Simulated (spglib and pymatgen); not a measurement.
**Li₂VGeO₅ in P4/nmm**

```cif
data_Ge2Li4O10V2
_chemical_formula_sum 'Li4 V2 Ge2 O10'
_space_group_name_H-M_alt 'P4/nmm :1'
_space_group_IT_number 129
_space_group_name_Hall 'P 4ab 2ab -1ab'
_cell_length_a 6.59841
_cell_length_b 6.59841
_cell_length_c 4.60743
_cell_angle_alpha 90.000
_cell_angle_beta 90.000
_cell_angle_gamma 90.000
loop_
_space_group_symop_operation_xyz
  'x, y, z'
  '-y+1/2, x+1/2, z'
  '-x, -y, z'
  'y+1/2, -x+1/2, z'
  'x+1/2, -y+1/2, -z'
  '-y, -x, -z'
  '-x+1/2, y+1/2, -z'
  'y, x, -z'
  '-x+1/2, -y+1/2, -z'
  'y, -x, -z'
  'x+1/2, y+1/2, -z'
  '-y, x, -z'
  '-x, y, z'
  'y+1/2, x+1/2, z'
  'x, -y, z'
  '-y+1/2, -x+1/2, z'
loop_
_atom_site_label
_atom_site_type_symbol
_atom_site_symmetry_multiplicity
_atom_site_Wyckoff_symbol
_atom_site_fract_x
_atom_site_fract_y
_atom_site_fract_z
_atom_site_occupancy
Li1 Li 4 e 0.25000 0.25000 0.50000 1
V1 V 2 c 0.50000 0.00000 0.09460 1
Ge1 Ge 2 a 0.00000 0.00000 0.00000 1
O1 O 2 c 0.00000 0.50000 0.26980 1
O2 O 8 i 0.21380 0.00000 0.23260 1
```

Question: Decompose the zone-centre vibrations into irreducible representations and say which are IR or Raman active.

Answer: Point group 4/mmm, 18 atoms in the primitive cell, 54 modes. Γ = 4A1g + A2g + 3B1g + B2g + 6Eg + 2A1u + 7A2u + 3B1u + 3B2u + 9Eu. Acoustic: A2u + Eu. IR active: 6A2u + 8Eu. Raman active: 4A1g + 3B1g + B2g + 6Eg. Silent: A2g + 2A1u + 3B1u + 3B2u. (Labels as in phonopy's character tables, standard setting.)

Coordinates from mp-18809 of the Materials Project (computed, not measured). Analysis: spglib and pymatgen, 0.01 Å.
